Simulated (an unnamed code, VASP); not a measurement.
# Cross-check of LaBRh3 between VASP and the unnamed code, part 2 of 2

Aim: how closely do two programs agree when they are given the same cell, functional and k mesh? The cell is taken from a series of runs on this material, whose earlier steps may have relaxed, scaled, displaced or heated it; both programs get it as it stands.

VASP 6.6.1 and the unnamed code.

So far: Set-up; the unnamed code: relaxation of cell and atoms, PBE with D3(BJ); VASP: relaxation of cell and atoms, PBE with D3(BJ).

## Step 3: VASP: relaxation of cell and atoms, PBE with D3(BJ) (continued)

Level of this step: PBE with D3(BJ); plane waves and PAW (La, B, Rh_pv) (VASP).

Numbers of over 12 decimals in the logs are rounded to 6 here.

OUTCAR, selected parts (step 3):

```text
ion  position               nearest neighbor table
   1  0.000  0.000  0.000-   3 3.00   4 3.00   5 3.00   3 3.00   4 3.00   3 3.00   5 3.00   3 3.00
                             4 3.00   5 3.00   4 3.00   5 3.00
   2  0.500  0.500  0.500-   3 2.12   4 2.12   5 2.12   5 2.12   4 2.12   3 2.12
   3  0.000  0.500  0.500-   2 2.12   2 2.12   4 3.00   5 3.00   1 3.00   5 3.00   1 3.00   4 3.00
                             1 3.00   1 3.00   4 3.00   5 3.00   5 3.00   4 3.00
   4  0.500  0.000  0.500-   2 2.12   2 2.12   3 3.00   5 3.00   1 3.00   5 3.00   1 3.00   3 3.00
                             5 3.00   5 3.00   1 3.00   3 3.00   1 3.00   3 3.00
   5  0.500  0.500  0.000-   2 2.12   2 2.12   3 3.00   4 3.00   1 3.00   3 3.00   4 3.00   1 3.00
                             4 3.00   4 3.00   1 3.00   3 3.00   3 3.00   1 3.00

  LATTYP: Found a simple cubic cell.
 ALAT       =     4.2420000000

 Subroutine GETGRP returns: Found 48 space group operations
 (whereof 48 operations were pure point group operations)

The static configuration has the point symmetry O_h .

 Found     35 irreducible k-points:

   k-points           NKPTS =     35   k-points in BZ     NKDIM =     35   number of bands    NBANDS=     36

   dimension x,y,z NGX =    32 NGY =   32 NGZ =   32
   dimension x,y,z NGXF=    64 NGYF=   64 NGZF=   64

   ENCUT  =  500.0 eV  36.75 Ry    6.06 a.u.   7.73  7.73  7.73*2*pi/ulx,y,z

   NELECT =      59.0000    total number of electrons

 k-points in reciprocal lattice and weights: Automatic mesh
   0.00000000  0.00000000  0.00000000       0.002
   0.12500000  0.00000000  0.00000000       0.012
   0.25000000  0.00000000  0.00000000       0.012
   0.37500000  0.00000000  0.00000000       0.012
   0.50000000  0.00000000  0.00000000       0.006
   0.12500000  0.12500000  0.00000000       0.023
   0.25000000  0.12500000  0.00000000       0.047
   0.37500000  0.12500000  0.00000000       0.047
   0.50000000  0.12500000  0.00000000       0.023
[...]
0.50000000  0.50000000  0.37500000       0.012
   0.50000000  0.50000000  0.50000000       0.002

 Edisp (eV)   -2.64631

 average (electrostatic) potential at core
       1 -91.9686       2 -22.1036       3 -71.4245       4 -71.4245       5 -71.4245

 E-fermi :  10.4836

 k-point     1 :       0.0000    0.0000    0.0000
  band No.  band energies     occupation
    ...
     24       9.2502      2.00000
     25       9.2502      2.00000
     26       9.9219      2.00000
     27       9.9219      2.00000
     28       9.9219      2.00000
     29      10.6799      0.00550
     30      10.7210      0.00079
     31      10.7210      0.00079
     32      10.7210      0.00079
     33      13.9258      0.00000
    ...

 k-point     2 :       0.1250    0.0000    0.0000
  band No.  band energies     occupation
    ...
     24       8.7255      2.00000
     25       9.2491      2.00000
     26       9.4572      2.00000
     27       9.4572      2.00000
     28      10.1987      1.99994
     29      10.5650      0.24938
     30      10.7213      0.00077
     31      11.2073      0.00000
     32      11.2073      0.00000
     33      13.9090      0.00000
    ...

 k-point     3 :       0.2500    0.0000    0.0000
  band No.  band energies     occupation
    ...
     25       9.0273      2.00000
     26       9.0273      2.00000
     27       9.2312      2.00000
     28      10.0640      2.00000
     29      10.2437      1.99931
     30      10.7220      0.00074
     31      11.8345      0.00000
     32      11.8345      0.00000
     33      13.8621      0.00000
     34      13.9612      0.00000
    ...

 Edisp (eV)   -2.62528

  Total       0.00288     0.00288     0.00288     0.00000    -0.00000     0.00000
  in kB       0.06073     0.06073     0.06073     0.00000    -0.00000     0.00000
  external pressure =        0.06 kB  Pullay stress =        0.00 kB

  energy-cutoff  :      500.00
  volume of cell :       75.92
      direct lattice vectors                 reciprocal lattice vectors
     4.234417302  0.000000000  0.000000000     0.236160002 -0.000000000 -0.000000000
     0.000000000  4.234417302 -0.000000000    -0.000000000  0.236160002  0.000000000
     0.000000000 -0.000000000  4.234417302    -0.000000000  0.000000000  0.236160002

 POSITION                                       TOTAL-FORCE (eV/Angst)
 -----------------------------------------------------------------------------------
      0.00000      0.00000      0.00000         0.000000      0.000000      0.000000
      2.11721      2.11721      2.11721         0.000000      0.000000      0.000000
      0.00000      2.11721      2.11721        -0.000000     -0.000000      0.000000
      2.11721      0.00000      2.11721         0.000000     -0.000000      0.000000
      2.11721      2.11721      0.00000         0.000000      0.000000      0.000000
 -----------------------------------------------------------------------------------
    total drift:                                0.000000     -0.000000     -0.000000

  FREE ENERGIE OF THE ION-ELECTRON SYSTEM (eV)
  ---------------------------------------------------
  free  energy   TOTEN  =       -39.3895174665 eV

  energy  without entropy=      -39.3668552747  energy(sigma->0) =      -39.37818637

 reached required accuracy - stopping structural energy minimisation

 total charge
# of ion       s       p       d       f       tot
--------------------------------------------------
    1        2.065   5.611   0.858   0.229   8.764
    2        0.740   1.119   0.000   0.000   1.859
    3        0.375   6.246   7.299   0.000  13.919
    4        0.375   6.246   7.299   0.000  13.919
    5        0.375   6.246   7.299   0.000  13.919
--------------------------------------------------
tot          3.929  25.469  22.754   0.229  52.381

[... 3 further parts left out ...]
```

CONTCAR:

```
LaBRh3
   1.00000000000000
     4.2344173024871177    0.0000000000000000    0.0000000000000000
     0.0000000000000000    4.2344173024871177   -0.0000000000000000
     0.0000000000000000   -0.0000000000000000    4.2344173024871177
  La              B               Rh
     1     1     3
Direct
     0.0000000000000000    0.0000000000000000    0.0000000000000000
     0.5000000000000000    0.5000000000000000    0.5000000000000000
     0.0000000000000000    0.5000000000000000    0.5000000000000000
     0.5000000000000000    0.0000000000000000    0.5000000000000000
     0.5000000000000000    0.5000000000000000    0.0000000000000000
```

This run has no spin polarisation. Its electron count is odd, so without a moment it is a metal by construction. Dispersion corrections of this kind ignore metallic screening and tend to overbind metals.

## Step 4: Side by side

Known differences besides the potentials themselves: the data sets hold 65 valence electrons in the unnamed code (on its default PAW (the set named soft_2) files) and 59 in VASP; the cutoff is 420 eV in the unnamed code and 500 eV in VASP; the unnamed code adds a Pulay correction to the stress that steers its cell, VASP none. Total energies have different zeros and are not compared.

Both answers:

| quantity | unnamed code | VASP | difference |
| --- | --- | --- | --- |
| volume (Å³) | 75.91 | 75.92 | -0.02 % |
| edge a after relaxation, in the typed setting (Å) | 4.234 | 4.234 | +0.00 % |

## Step 5: Results

* difference in volume (relaxation of cell and atoms, PBE with D3(BJ)): -0.016 %

In words: The difference in volume is -0.016 % (relaxation of cell and atoms, PBE with D3(BJ)), within the 1.2 % picked in this series as the mark of a large difference, as far as the stopping tolerances let one tell. The data sets hold unlike numbers of valence electrons (65 in the unnamed code and 59 in VASP), so part of the differences may come from the potentials. 2 further pairs of this series are not shown here. Such differences can come from data sets, numerical settings and the points named under the comparisons, not from the functional's error against experiment.

[Lines on the potential files, build, host, timing and source positions are cut from VASP's logs without a mark.]

[Logs are printed without paths, hosts, clocks, repeated set-up lines and the standing remarks that a program may print on its own settings, such as how far it seeks lower states.]

[Hosts, paths, dates, database ids (printed as entryN), source tags and the programs' standing remarks are cut or masked in the printed files.]

[VASP runs that did not converge can be left out without a line of their own.]
